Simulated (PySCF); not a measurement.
Constitutional and geometric isomers with formula C3H4O2. All species are isolated molecules in the gas phase. One relaxed conformer stands for each flexible species; it need not be the lowest. Strings in code marks are SMILES.

Computed with PBE-D3(BJ)/def2-TZVP // B3LYP-D3(BJ)/def2-TZVP run with PySCF 2.14.0. All candidates: neutral, multiplicity 1. Excitations are Tamm–Dancoff values on a coarser integration grid. The basis has no diffuse functions, so Rydberg states are missing or too high.

```json
{
 "T1 excitation (TDA)": "2.72 eV",
 "HOMO–LUMO gap": "3.24 eV",
 "HOMO": "-4.65 eV"
}
```

Task: Which member has these values?
(A) `O/C=C1\CO1` (H–O–C–C torsion 180°)
(B) `O=C/C=C\O` (O–C–C–C torsion 0°, C–C–O–H torsion 0°)
(C) `OCC1=CO1`
(D) `C=CC(=O)O` (C–C–C–O torsion 180°, O–C–O–H torsion 0°)

Result: C, `OCC1=CO1`. The others give `C=CC(=O)O` (C–C–C–O torsion 180°, O–C–O–H torsion 0°): 3.75 eV, 3.97 eV, -6.51 eV; `O=C/C=C\O` (O–C–C–C torsion 0°, C–C–O–H torsion 0°): 3.15 eV, 3.45 eV, -6.18 eV; `O/C=C1\CO1` (H–O–C–C torsion 180°): 4.22 eV, 4.59 eV, -4.78 eV
